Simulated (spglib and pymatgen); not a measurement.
A powder of PrYAl₄ is cubic.

Simulated powder pattern, Cu Kα, λ = 1.54184 Å (kinematic, ideal powder, no thermal factors, no anomalous dispersion; the 18 strongest lines at most, above 1 %, up to 2θ = 90°):

| 2θ (°) | I/Imax (%) |
|---|---|
| 19.32 | 46 |
| 22.34 | 4.8 |
| 31.80 | 86 |
| 37.48 | 100 |
| 39.21 | 8.6 |
| 45.60 | 4.5 |
| 49.95 | 12 |
| 51.34 | 2.1 |
| 56.66 | 33 |
| 60.44 | 32 |
| 66.46 | 21 |
| 69.93 | 8.7 |
| 75.56 | 14 |
| 78.87 | 11 |
| 79.97 | 3.1 |
| 84.31 | 1.1 |
| 87.54 | 5.1 |

Index the lines and give the lattice centring and cell parameters.

With 1/d² = (h² + k² + l²)/a², the values of sin²θ stand in the ratios 3 : 4 : 8 : 11 : 12 : 16 : 19 : 20 : 24 : 27 : 32 : 35 : 40 : 43 : 44 : 48 : 51. Centring F, a = b = c = 7.9583 Å, α = β = γ = 90.00°. Lines: 19.32° (111), 22.34° (200), 31.80° (220), 37.48° (311), 39.21° (222), 45.60° (400), 49.95° (331), 51.34° (420), 56.66° (422), 60.44° (511)+(333), 66.46° (440), 69.93° (531), 75.56° (620), 78.87° (533), 79.97° (622), 84.31° (444), 87.54° (711)+(551). The structure behind the pattern has space group F-43m (No. 216); the lines alone need not fix it.

The structure is the DFT-relaxed one (GGA, GGA+U or r2SCAN) of Materials Project entry mp-1219708. Worked out with spglib and pymatgen to 0.01 Å.
